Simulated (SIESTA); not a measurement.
SIESTA run on MgH2 (Cmm2, 6 atoms in the cell): self-consistent single point.

Method: SIESTA 5.4.2 with GGA PBE, numerical atomic orbitals DZP, PseudoDojo PBE standard norm-conserving potentials (rewritten from UPF to PSML).

The change in words: lattice scaled by 0.98; kgrid.MonkhorstPack: 6 6 8 → 10 10 14. Reference geometry:
```xyz
6
Lattice="4.5336 0.0000 0.0000 0.0000 4.5336 0.0000 0.0000 0.0000 3.0291" Properties=species:S:1:pos:R:3 pbc="T T T"
Mg     0.0000     0.0000     0.0500
Mg     2.2668     2.2668     1.5145
H      1.3782     1.3782     0.0000
H      3.6450     0.8886     1.5145
H      0.8886     3.6450     1.5145
H      3.1554     3.1554     0.0000
```

Reference input (self-consistent single point, DFT, GGA PBE, numerical atomic orbitals DZP, PseudoDojo PBE standard norm-conserving potentials (rewritten from UPF to PSML)): XC.functional = GGA; XC.authors = PBE; potentials = PseudoDojo PBE standard; PAO.BasisSize = DZP; PAO.EnergyShift = 0.01 Ry; MeshCutoff = 350 Ry; kgrid.MonkhorstPack = 6 6 8; OccupationFunction = FD; ElectronicTemperature = 0.01 eV; MaxSCFIterations = 150; SCF.Mixer.Method = Pulay; SCF.Mixer.Weight = 0.2. This run's input differs from it in these lines:

```diff
@@ -12,5 +12,5 @@
 %block LatticeVectors
-     4.533560000    0.000000000    0.000000000
-     0.000000000    4.533560000    0.000000000
-     0.000000000    0.000000000    3.029060000
+     4.442889000    0.000000000    0.000000000
+     0.000000000    4.442889000    0.000000000
+     0.000000000    0.000000000    2.968479000
 %endblock LatticeVectors
@@ -32,5 +32,5 @@
 %block kgrid.MonkhorstPack
-    6   0   0  0.0
-    0   6   0  0.0
-    0   0   8  0.0
+   10   0   0  0.0
+    0  10   0  0.0
+    0   0  14  0.0
 %endblock kgrid.MonkhorstPack
```

Output, abridged:

```
        iscf     Eharris(eV)        E_KS(eV)     FreeEng(eV)     dDmax    Ef(eV) dHmax(eV)
   scf:    1    -3289.827705    -3294.104801    -3294.104801  1.651558 -3.450523  4.952944
   scf:    2    -3294.629649    -3294.372205    -3294.372205  0.034784 -3.888646  3.739724
   scf:    3    -3294.920605    -3294.685734    -3294.685734  0.125204 -5.181880  0.211740
   scf:    4    -3294.686663    -3294.686221    -3294.686221  0.004086 -5.316504  0.038882
   scf:    5    -3294.686399    -3294.686322    -3294.686322  0.002046 -5.312046  0.003048
   scf:    6    -3294.686324    -3294.686323    -3294.686323  0.000493 -5.311216  0.000263
   scf:    7    -3294.686323    -3294.686323    -3294.686323  0.000040 -5.311060  0.000172
SCF Convergence by DM+H criterion
max |DM_out - DM_in|         :     0.0000400982
max |H_out - H_in|      (eV) :     0.0001719185
SCF cycle converged after 7 iterations

Using DM_out to compute the final energy and forces

siesta: E_KS(eV) =            -3294.6863

siesta: E_KS - E_eggbox =     -3294.6863

siesta: Atomic forces (eV/Ang):
     1   -0.000000    0.000000   -0.239646
     2   -0.000000   -0.000000    0.005903
     3    0.004920    0.004920    0.003345
     4   -0.001890    0.001890    0.130529
     5    0.001890   -0.001890    0.130529
     6   -0.004920   -0.004920    0.003345
   Tot   -0.000000   -0.000000    0.034006
   Max    0.239646
   Res    0.071366    sqrt( Sum f_i^2 / 3N )
   Max    0.239646    constrained

   [... lines left out ...]
siesta: FreeEng =     -3294.686323
siesta: Cell volume =         58.595587 Ang**3
siesta:          37.63266338         34.61008686  kBar
   [... lines left out ...]
   5  1.393   1.212   0.149   0.011   0.011   0.011
   6  1.393   1.213   0.148   0.011   0.011   0.011

mulliken: Qtot =       24.000

Mulliken Atomic Populations:
Atom #   charge [q] valence [e]  Species
     1     0.787288    9.212712  Mg
     2     0.784553    9.215447  Mg
     3    -0.392872    1.392872  H
     4    -0.393048    1.393048  H
     5    -0.393048    1.393048  H
     6    -0.392872    1.392872  H
 Total    -0.000000
```

The run converged in 7 iterations. Against the reference run the free energy rises by 7.0 meV/atom, the pressure goes from 0.31 to 3.76 GPa, the largest force goes from 0.199 to 0.240 eV/Å and the gap on the mesh goes from 3.639 to 3.728 eV.

The starting cell has typed, rounded lattice constants, without a prior relaxation at this level. Its lattice was rescaled by up to half a per cent. One atom was moved a little off its site on purpose. For this run, on top of that: lattice scaled by 0.98. Values carry the incompleteness of an atom-centred basis. With a pressure of about 4 GPa the cell is away from its equilibrium volume at this level.
